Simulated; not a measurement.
# Phonons of Ir-Zn stack of (100) layers, part 3 of 3

The plan: relax Ir-Zn stack of (100) layers, check its phonons, and, if the lattice is stable, compute its Eliashberg function and ρ(T).

DFT PBEsol, scalar-relativistic, plane waves, PAW.

So far, highest frequency, solved or plainly interpolated (cm⁻¹): step 5 (phonons: q 2×2×1, k 6×6×1) 225. Also lowest on path (cm⁻¹): step 5 -132.

## 6. Lattice stability: q 3×3×1, k 9×9×1

An imaginary mode on so few k-points may come from the sampling, so the phonons are repeated with another q and k mesh.

input.yaml

```yaml
crystal:
  lattice:
    - [2.5602894987, 0.0, 0.0]
    - [0.0, 2.5602894987, 0.0]
    - [0.0, 0.0, 27.7257976725]
  atoms:
    - { symbol: Ir, position: [0.0, 0.0, 0.1988591029] }
    - { symbol: Zn, position: [0.5, 0.5, 0.2686801958] }
  periodic: [true, true, false]
kpoints:
  mp_grid: { grid: [9, 9, 1] }
hamiltonian:
  xc: pbesol
scf:
  occupations: { method: methfessel_paxton, width: 0.2 }
output:
  eigenvalues: true
phonons:
  method: dfpt
  qmesh: [3, 3, 1]
  temperatures: { t_max: 1000, t_step: 50 }
  qpath:
    path: [[0.0, 0.0, 0.0], [0.0, 0.5, 0.0], [0.5, 0.5, 0.0], [0.0, 0.0, 0.0]]
    npoints: 10
```

The run is started by

```sh
dft run input.yaml --threads 4 --pin off --max-ram 16384MiB --backend cpu --events-out ev --progress --plain --runs-dir out
```

Numbers of over 12 decimals in the logs are rounded to 6 here.

Output:

```text
[...]
Crystal: 2 atoms, lattice volume = 181.745 Å³
Basis set: ecut = 420 eV, 3577 PW (Γ), exchange–correlation on 36×36×384 points (8 copies of the dense FFT grid, shifted against one another)
Bands: 19, of which v1, the nominal top of the filled ones, is band 15 counted from 1 (14 counted from 0)
Symmetry: 8 space group operations
k-points: 15 of 81
[...]
SCF iter   1: F=—  HF=-15078.027156 eV  |F-HF|=—  |Δ(HF+E_count)|=         —  Δρ=4.30e-3  dr2=5.25e-2  ethr=1.77e-3  ⟨swp⟩=12.5  Hψ=2637  notcnv=0
[...]
SCF iter  13: F=-15078.018019 eV  HF=-15078.018019 eV  |F-HF|=4.73e-11  |Δ(HF+E_count)|=  9.46e-11  S|Δr|=    0.00e0  Δρ=1.61e-8  dr2=6.32e-13  ethr=1.00e-12  ⟨swp⟩=16.4  Hψ=2486  notcnv=0
SCF 1 converged in 13 iterations: F = -15078.018019 eV  dr2 = 6.32e-13
[...]
SCF converged after 13 iterations
[...]
Free energy (F): -15078.018019 eV
[...]
Internal energy: -15078.012272 eV  (E = F + TS)
E sigma→0 (E₀):  -15078.016583 eV
Entropy (-TS):   -0.005748 eV (-2.874 meV/atom)
Fermi energy:    -5.184668 eV
[...]
--- Band table (eV; the first three rows and the last of 15) ---
  k-point 0: bands = [... 11 lower, -10.6716, -7.1745, -5.1007, -5.1007, -4.9085, -3.5964, -0.8605, 0.1920]
  k-point 1: bands = [... 11 lower, -10.2599, -6.9899, -6.2796, -5.0458, -3.9963, -3.7604, -0.5646, 0.4646]
  k-point 2: bands = [... 11 lower, -8.8831, -7.5696, -6.3014, -4.9459, -4.8487, -2.5333, 0.2854, 1.2715]
  k-point 14: bands = [... 11 lower, -8.4148, -5.7870, -2.8015, -2.7169, -1.0882, 0.9031, 1.9808, 3.6626]
[...]
ASR residual: 1.108e-5 → 0.000e0 eV/Å²; symmetrization residual: 1.434e-5 eV/Å²
  ASR residual per site (eV/Å²): 1.11e-5 7.90e-6
  Γ frequencies (cm⁻¹): 0.00 0.00 0.00 93.79 93.79 165.60
--- Phonons (arbitrary-q DFPT): 3 irreducible q on the 3×3×1 mesh ---
[...]
interpolated dispersion: 31 rows × 6 modes
[...]
```

Wall time 57 s (4 threads of Arm Neoverse V2, shared host); peak memory 1 GiB; 3.6 min of CPU time.

This step gave:

```yaml
share_of_imaginary_modes_in_the_plain_interpolation_between_solved_wavevectors: 0.2283
highest_frequency_solved_or_plainly_interpolated: 221.6 cm⁻¹
```

Solved on the 3×3×1 mesh alone; all other wavevectors are interpolated. Phonon branches along the path, in cm⁻¹:

```tsv
point	branch 1	branch 2	branch 3	branch 4	branch 5	branch 6
Γ	0	0	0	94	94	166
halfway	-42	-40	64	80	152	180
X	-56	-12	60	67	162	222
halfway	-92	58	71	136	165	211
M	-91	71	71	138	199	199
halfway	-55	-23	62	144	148	183
Γ	0	0	0	94	94	166
```

The phonon branches as a text plot (rows in cm⁻¹):

```
    215 |            *************
    202 |           *             ****************
    189 |         **                ***      ***  *****
    176 |      ***                **            **     ****
    163 |******   ****************                **       ******
    149 |       **                ****       **********
    136 |      *                 *    *******          **
    123 |    **                **                        **
    110 |  **                                              ***
     97 |****                 *                               ***
     84 |    *****          **
     71 |       ************   *********************
     57 |      *       ***************       ***    *******
     44 |    **             **                  **         ***
     31 |  **             **
     18 | *                                       **          **
      5 |*                                                      *
     -8 | *              *                                    **
    -21 | *****      ****                           ***    *****
    -34 |    ********                                  *******
    -48 |       *******                                **
    -61 |              *****                        ***
    -74 |                   **                    **
    -87 |                     ********************
         Γ               X               M                      Γ
```

Lowest modes at the softest wavevector of the mesh. The modes at q = (-0.333, -0.333, 0.000) (shares of kinetic energy by element, %) (negative means imaginary):

```tsv
mode	frequency (cm⁻¹)	Ir %	Zn %
1	-81.4	99	1
2	39.9	97	3
3	69.6	74	26
4	146.9	12	88
5	173.4	3	97
6	194.5	15	85
```

Displacements in mode 1 (-81.4 cm⁻¹), the largest set to 1, in the home cell (x, y, z of the real part, then of the imaginary part):
```
Ir1 -0.01 -0.01  1.00  0.29  0.29  0.02
Zn2  0.13  0.13  0.02 -0.07 -0.07  0.05
```

Displacements in mode 2 (39.9 cm⁻¹), the largest set to 1, in the home cell (x, y, z of the real part, then of the imaginary part):
```
Ir1 -1.00  1.00  0.00  0.04 -0.04  0.00
Zn2  0.17 -0.17  0.00  0.26 -0.26  0.00
```

The modes has structure finer than the step of the table below, so its rows give means over 10 cm⁻¹, whole bins alone (the curve runs from -103 to 238 cm⁻¹). Peaks (cm⁻¹: height): Ir -90.5: 0.0268, -60.5: 0.0193, -24.0: 0.0195, 61.8: 0.0577, 160.5: 0.0150; Zn 61.8: 0.0214, 102.6: 0.0152, 143.4: 0.0336, 160.5: 0.0437, 177.7: 0.0192, 188.4: 0.0195, 199.2: 0.0308.

Phonopy on the run's constants, 21x21x1 mesh, Gaussian sigma 2.4 cm⁻¹. Modes against wavenumber; means over each step; values in 1/cm⁻¹/cell:

```tsv
wavenumber (cm⁻¹)	Ir	Zn
-90	0.0208	1.3e-4
-80	0.0136	2.5e-4
-70	0.0133	5.0e-4
-60	0.0158	0.00112
-50	0.0125	0.00182
-40	0.0107	0.00269
-30	0.0132	0.00285
-20	0.0142	0.00282
-10	0.00568	0.00114
0	0.00266	4.2e-4
10	0.00237	1.9e-4
20	0.00721	9.8e-4
30	0.00844	0.00105
40	0.0120	0.00130
50	0.0185	0.00244
60	0.0489	0.0158
70	0.0359	0.0126
80	0.00435	0.00894
90	0.00219	0.0125
100	0.00182	0.0134
110	0.00116	0.00965
120	8.2e-4	0.0119
130	6.9e-4	0.0104
140	0.00211	0.0266
150	0.00281	0.0181
160	0.0109	0.0340
170	0.00572	0.0216
180	0.00256	0.0142
190	0.00228	0.0164
200	0.00249	0.0258
210	0.00149	0.0183
220	7.6e-4	0.00991
230	1.3e-5	1.8e-4
```

No LO-TO term; unit eigenvectors of the mass-weighted matrix. The modes at Γ (shares of kinetic energy by element, %):

```tsv
mode	frequency (cm⁻¹)	symmetry	Ir %	Zn %
1	0.0	unnamed	75	25
2	0.0	unnamed	75	25
3	0.0	unnamed	75	25
4	93.8	E	25	75
5	93.8	E	25	75
6	165.6	A1	25	75
```

Displacements in mode 5 (93.8 cm⁻¹), the largest set to 1:
```
Ir1 -0.34  0.01  0.00
Zn2  1.00 -0.04  0.00
```

Displacements in mode 6 (165.6 cm⁻¹), the largest set to 1:
```
Ir1  0.00  0.00 -0.34
Zn2  0.00  0.00  1.00
```

Among the solved wavevectors the lowest mode, translations apart, is -81.4 cm⁻¹, imaginary.

## 7. Results

```yaml
phonon_run_of_the_rows_without_a_label_of_their_own: PBEsol, q 3×3×1, k 9×9×1
softest_mode_on_the_q_mesh: -81.4 cm⁻¹ at q = (-0.333, -0.333, 0)
highest_frequency_solved_or_plainly_interpolated: 222 cm⁻¹
```

In words: The lattice is dynamically unstable at this level: a mode at q = (-0.333, -0.333, 0) is imaginary, 81.4i cm⁻¹, so no harmonic coupling constant or resistivity is defined for this structure. These meshes are coarse, and single modes of a metal can move by tens of cm⁻¹ with the k mesh. The coarser mesh found an imaginary mode at another wavevector, which this mesh lacks. Spin–orbit coupling, left out here, matters for Ir. The structure was built by hand as an ordered model, and its stability against other phases was not tested.

[Logs are printed without paths, hosts, clocks, repeated set-up lines and the standing remarks that a program may print on its own settings, such as how far it seeks lower states.]

[Hosts, paths, dates, database ids (printed as entryN), source tags and the programs' standing remarks are cut or masked in the printed files.]
